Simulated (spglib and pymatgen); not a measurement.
Simulated powder pattern, Co Kα, λ = 1.79026 Å (kinematic, ideal powder, no thermal factors, no anomalous dispersion; the 14 strongest lines at most, above 1 %, up to 2θ = 90°):

| 2θ (°) | I/Imax (%) |
|---|---|
| 15.11 | 40 |
| 40.02 | 56 |
| 45.84 | 100 |
| 46.47 | 24 |
| 49.14 | 59 |
| 51.13 | 25 |
| 56.06 | 38 |
| 56.60 | 11 |
| 65.85 | 18 |
| 69.46 | 9.4 |
| 72.04 | 13 |
| 81.75 | 15 |
| 82.21 | 9.2 |
| 86.37 | 25 |

Question: To which candidate does the pattern belong?
A. MoSe2, P6₃/mmc (No. 194), a = b = 3.3260 Å, c = 13.8969 Å, α = β = 90.00°, γ = 120.00°
B. MoAs2, C2/m (No. 12), a = 9.0700 Å, b = 3.3246 Å, c = 7.7487 Å, α = γ = 90.00°, β = 119.36°
C. Mo5As4, I4/m (No. 87), a = b = 9.6275 Å, c = 3.2936 Å, α = β = γ = 90.00°
D. MoS2, R3m, hexagonal axes (No. 160), a = b = 3.1843 Å, c = 19.4463 Å, α = β = 90.00°, γ = 120.00°

Answer: C, Mo5As4, I4/m (No. 87), a = b = 9.6275 Å, c = 3.2936 Å, α = β = γ = 90.00°

Other candidates: MoAs2, DFT-relaxed, Materials Project mp-1337; MoSe2, DFT-relaxed, Materials Project mp-1018807; MoS2, DFT-relaxed, Materials Project mp-1434.

Coordinates from mp-1743 of the Materials Project (computed, not measured). By spglib and pymatgen, symprec 0.01 Å.
